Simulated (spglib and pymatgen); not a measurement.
## LiNdS2 in I4₁/amd

Space group I4₁/amd, origin choice 1 (No. 141); a = b = 5.6357 Å, c = 11.3512 Å, α = β = γ = 90.00°

```csv
atom,site,symmetry,x,y,z
Li,4b,-4m2,0.0000,0.0000,0.5000
Nd,4a,-4m2,0.0000,0.0000,0.0000
S,8e,2mm.,0.0000,0.0000,0.2494
```

Problem. List all atoms of the conventional cell.

Solution. 16 atoms, in fractional coordinates:

```json
[
 {"atom": "Li", "x": "0.0000", "y": "0.0000", "z": "0.5000"},
 {"atom": "Li", "x": "0.0000", "y": "0.5000", "z": "0.7500"},
 {"atom": "Li", "x": "0.5000", "y": "0.0000", "z": "0.2500"},
 {"atom": "Li", "x": "0.5000", "y": "0.5000", "z": "0.0000"},
 {"atom": "Nd", "x": "0.0000", "y": "0.0000", "z": "0.0000"},
 {"atom": "Nd", "x": "0.0000", "y": "0.5000", "z": "0.2500"},
 {"atom": "Nd", "x": "0.5000", "y": "0.0000", "z": "0.7500"},
 {"atom": "Nd", "x": "0.5000", "y": "0.5000", "z": "0.5000"},
 {"atom": "S", "x": "0.0000", "y": "0.0000", "z": "0.2494"},
 {"atom": "S", "x": "0.0000", "y": "0.0000", "z": "0.7506"},
 {"atom": "S", "x": "0.0000", "y": "0.5000", "z": "0.0006"},
 {"atom": "S", "x": "0.0000", "y": "0.5000", "z": "0.4994"},
 {"atom": "S", "x": "0.5000", "y": "0.0000", "z": "0.5006"},
 {"atom": "S", "x": "0.5000", "y": "0.0000", "z": "0.9994"},
 {"atom": "S", "x": "0.5000", "y": "0.5000", "z": "0.2506"},
 {"atom": "S", "x": "0.5000", "y": "0.5000", "z": "0.7494"}
]
```

Coordinates from mp-36791 of the Materials Project (computed, not measured). Worked out with spglib and pymatgen to 0.01 Å.
